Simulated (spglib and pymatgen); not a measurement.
Simulated powder pattern, Co Kα, λ = 1.79026 Å (kinematic, ideal powder, no thermal factors, no anomalous dispersion; the 14 strongest lines at most, above 1 %, up to 2θ = 90°):

| 2θ (°) | I/Imax (%) |
|---|---|
| 33.39 | 18 |
| 33.56 | 41 |
| 35.46 | 100 |
| 39.93 | 70 |
| 41.30 | 18 |
| 42.87 | 14 |
| 43.40 | 13 |
| 47.82 | 60 |
| 58.08 | 11 |
| 59.68 | 32 |
| 69.94 | 20 |
| 79.84 | 14 |
| 80.94 | 20 |
| 83.69 | 18 |

Task: Pick the candidate that matches the pattern.
A. HgTe, F-43m (No. 216), a = b = c = 6.5800 Å, α = β = γ = 90.00°
B. Ce2Te5, Cmcm (No. 63), a = 4.4173 Å, b = 43.4124 Å, c = 4.4175 Å, α = β = γ = 90.00°
C. BeTe, F-43m (No. 216), a = b = c = 5.6629 Å, α = β = γ = 90.00°
D. MgTe, P6₃mc (No. 186), a = b = 4.5902 Å, c = 7.4378 Å, α = β = 90.00°, γ = 120.00°

Result: B, Ce2Te5, Cmcm (No. 63), a = 4.4173 Å, b = 43.4124 Å, c = 4.4175 Å, α = β = γ = 90.00°

Other candidates: HgTe, DFT-relaxed, Materials Project mp-2730; MgTe, DFT-relaxed, Materials Project mp-1039; BeTe, DFT-relaxed, Materials Project mp-252.

Structure: Materials Project mp-1104233, relaxed with DFT. Worked out with spglib and pymatgen to 0.01 Å.
